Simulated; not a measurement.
# In4GeS4 (Pa-3): how far the plane-wave cutoff must go

Aim: find how far the plane-wave cutoff can be loosened while the forces stay near those of the strictest setting.

Program: an electronic-structure code. Level of theory: Kohn-Sham DFT, PBE, PAW set soft_1, plane waves. Results are calculated unless marked as measured.

### Step 1. Starting point

The cell holds 72 atoms: 32 In, 8 Ge and 32 S. Cell: a = 12.123 Å, b = 12.123 Å, c = 12.123 Å, α = 90.0°, β = 90.0°, γ = 90.0°. In4GeS4, space group Pa-3, entry of the Crystallography Open Database, 1 x 1 x 1 conventional cells; positions as in the entry.

### Step 2. Script and output

The script builds the cell with ASE, so the structure can be rebuilt from this text. The cell is 12.1 Å or more across in its periodic directions, and the Γ point alone is taken as a first sampling. A smearing of 0.05 eV is typed, for levels that come near the Fermi level; it changes nothing where a wide gap is open. The PAW files are read from a folder beside the script (unnamed code's set soft_1), and the density starts from superposed atoms. The highest cutoff serves as the reference; forces are the test that matters for later relaxations, while absolute energies converge more slowly and partly cancel in differences.

Contents of converge.py:

```python
import time
import warnings
import numpy as np
from ase.spacegroup import crystal
import dft as az

warnings.simplefilter("ignore", az.DeckWarning)
u = crystal(['In', 'In', 'Ge', 'S', 'S'], [[0.27286, 0.03324, 0.05975], [0.27539, 0.27539, 0.27539], [0.3993, 0.3993, 0.3993], [0.32652, 0.07267, 0.25671], [0.0745, 0.0745, 0.0745]],
            spacegroup=205, setting=1, cellpar=[12.1231, 12.1231, 12.1231, 90, 90, 90])
atoms = u.repeat([1, 1, 1])
atoms.wrap()
print("formula", atoms.get_chemical_formula(mode="reduce") if len(atoms) < 20 else atoms.get_chemical_formula())
print("cell (A, deg)", np.round(atoms.cell.cellpar(), 3))

base = (
    az.Crystal.from_ase(atoms)
    .calculation()
    .functional("pbe")
    .pseudopotentials("paw", paw={"folder": "./paw"}, xc_functional="pbe")
    .kpoints(1, 1, 1)
    .occupations("gaussian", width=0.05)
    .forces()
    .band_table()
    .stress()
)

def gap_of(report):
    e = np.concatenate(report["eigenvalues_ev"]); f = np.concatenate(report["occupations"])
    f = f / f.max()  # a half-filled level counts on both sides, so the gap is then zero
    return e[f > 0.3].max(), e[f < 0.7].min()

rows = []
for cutoff in [180, 260, 340, 420, 550]:
    start = time.time()
    try:
        r = base.basis(cutoff).run(threads=8).report
    except az.DftError as error:
        print(cutoff, 'failed:', str(error)[:110])
        continue
    homo, lumo = gap_of(r)
    rows.append((cutoff, r['free_energy_ev'] / len(atoms), np.array(r['forces_ev_ang']), max(lumo - homo, 0), np.trace(r['stress_gpa']) / 3, r['n_iterations'], time.time() - start))
    print(cutoff, f"F = {r['free_energy_ev']:.4f} eV, {r['n_iterations']} iterations, {time.time() - start:.0f} s", flush=True)

ref = rows[-1]
scale = np.sqrt(np.mean(ref[2] ** 2))
print(f"r.m.s. force of the reference: {scale:.3f} eV/A")
print("  cutoff  dE (meV/atom)  dF rms (meV/A)  dF (%)  gap (eV)  P (GPa)  iter  time (s)")
for name, e, f, gap, p, n, t in rows:
    df = np.sqrt(np.mean((f - ref[2]) ** 2))
    print(f"{str(name):>8s} {1000 * (e - ref[1]):14.2f} {1000 * df:15.2f} {100 * df / scale:7.2f} {gap:9.3f} {p:8.2f} {n:5d} {t:9.1f}")
```

The run is started by

```console
$ python converge.py
```

What it wrote:

```text
formula Ge8In32S32
cell (A, deg) [12.123 12.123 12.123 90.    90.    90.   ]
180 F = -241936.4785 eV, 10 iterations, 5 s
260 F = -242374.7652 eV, 10 iterations, 7 s
340 F = -242390.2883 eV, 10 iterations, 9 s
420 F = -242390.4919 eV, 10 iterations, 10 s
550 F = -242390.5353 eV, 10 iterations, 14 s
r.m.s. force of the reference: 0.081 eV/A
  cutoff  dE (meV/atom)  dF rms (meV/A)  dF (%)  gap (eV)  P (GPa)  iter  time (s)
     180        6306.34          115.02  142.86     1.103     2.89    10       5.3
     260         219.03           18.04   22.41     1.299     3.90    10       6.6
     340           3.43            0.40    0.49     1.301     3.81    10       8.6
     420           0.60            0.11    0.14     1.300     3.80    10      10.2
     550           0.00            0.00    0.00     1.301     3.80    10      13.5
```

Run time: 45 s. Hardware: 8 threads of Intel Xeon at 2.60GHz (Ice Lake), shared host; peak memory 3.5 GiB; 4.6 min of CPU time.

### Step 3. Summary of results

```
reference run                           : 550, 14 s
r.m.s. force component of the reference : 0.0805 eV/Å
largest r.m.s. force difference         : 115 meV/Å (180)
smallest r.m.s. force difference        : 0.110 meV/Å (420)
energy differences                      : 0.603 to 6306 meV/atom
gap on the mesh                         : 1.10 eV (180) to 1.30 eV (340)
pressure                                : 2.89 GPa (180) to 3.90 GPa (260)
```

The cheapest setting whose forces lie within 1 % of the reference is 340 eV, at 0.64 times the reference's time. Unless the band edges fold onto the sampled k-points, the gap at this level is narrower than the printed one, by up to an eV in wide bands, and a small gap may close. Local and semilocal functionals put gaps too low. Spin–orbit coupling is left out, and it can shift gaps where Ge states form a band edge. Notices that the program raised in these runs, those on memory apart (the script silences some of them): cutoff below recommended.

[Logs are printed without paths, hosts, clocks, repeated set-up lines and the standing remarks that a program may print on its own settings, such as how far it seeks lower states.]

[Hosts, paths, dates, database ids (printed as entryN), source tags and the programs' standing remarks are cut or masked in the printed files.]

[Scripts of this kind were picked in part by their result: those with far moves, changed bonds, near-zero gaps or large misses at database cells are mostly left out.]
